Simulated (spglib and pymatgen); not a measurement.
An unreduced description of a crystal follows.

```cif
data_LaN3Re
_chemical_formula_sum 'La1 N3 Re1'
_space_group_name_H-M_alt 'P 1'
_space_group_IT_number 1
_cell_length_a 5.59306
_cell_length_b 6.85007
_cell_length_c 3.95489
_cell_angle_alpha 54.736
_cell_angle_beta 45.000
_cell_angle_gamma 90.000
loop_
_space_group_symop_operation_xyz
  'x, y, z'
loop_
_atom_site_label
_atom_site_type_symbol
_atom_site_fract_x
_atom_site_fract_y
_atom_site_fract_z
_atom_site_occupancy
La1 La 0.24957 0.83237 0.19508 1
N1 N 0.24957 0.33237 0.69508 1
N2 N 0.74957 0.83237 0.19508 1
N3 N 0.74957 0.33237 0.69508 1
Re1 Re 0.24957 0.33237 0.19508 1
```

Question: Find the space group, the conventional cell and the occupied Wyckoff positions.

Answer: Cubic, point group m-3m, Pearson symbol cP5, cubic perovskite structure; the primitive cell holds 5 atoms. Sites, in one of the equivalent choices of origin:

Space group Pm-3m (No. 221); a = 3.9549 Å, b = 3.9549 Å, c = 3.9549 Å, α = 90.00°, β = 90.00°, γ = 90.00°

```tsv
atom	site	symmetry	x	y	z
La	1a	m-3m	0.0000	0.0000	0.0000
Re	1b	m-3m	0.5000	0.5000	0.5000
N	3c	4/mm.m	0.0000	0.5000	0.5000
```

Structure: Materials Project mp-989602, relaxed with DFT. Analysis: spglib and pymatgen, 0.01 Å.
